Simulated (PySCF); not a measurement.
Gas-phase reaction: 3 SiH2 + C3H6 (propylene) ⇌ 3 CH3SiH

Energies from PySCF (xtb for GFN2), thermal terms from the rigid-rotor harmonic-oscillator model, ideal gas at 1 bar. † marks an energy on the PBE0/def2-TZVP geometry and frequencies; other levels use their own. CCSD(T) freezes the core. All species are closed-shell singlets. CH3SiH: computed as isolated molecules; such fragments, hydroxides, amides, oligomers or adducts are transient or little studied in the gas. CCSD(T) isn't extrapolated to the basis-set limit; its ΔH°(298 K) is -164.9 kJ in def2-SVP and -191.2 kJ in def2-TZVPP. The harmonic model lacks anharmonicity and excited electronic states, which grow with temperature; levels with a mode under 35 cm⁻¹ are left out. Internal rotation in C3H6 (propylene), CH3SiH is treated as a harmonic vibration of one conformer, which makes the entropy rough.

ΔH° and ΔS° at 298 K: CCSD(T)/def2-SVP† -165 kJ, -103 J/K; CCSD(T)/def2-TZVPP† -191 kJ, -103 J/K; GFN2-xTB -82 kJ, -112 J/K.

With the heat capacities included, give log10 K (1 bar) at 500, 600, 1400, 1600, 1800 K from CCSD(T)/def2-SVP†, CCSD(T)/def2-TZVPP†, GFN2-xTB.


```
T (K)  CCSD(T)/def2-SVP†  CCSD(T)/def2-TZVPP†  GFN2-xTB
-----  -----------------  -------------------  --------
500                 11.9                 14.6       2.7
600                  9.0                 11.3       1.3
1400                 1.1                  2.1      -2.6
1600                 0.4                  1.3      -3.0
1800                -0.1                  0.7      -3.2
```
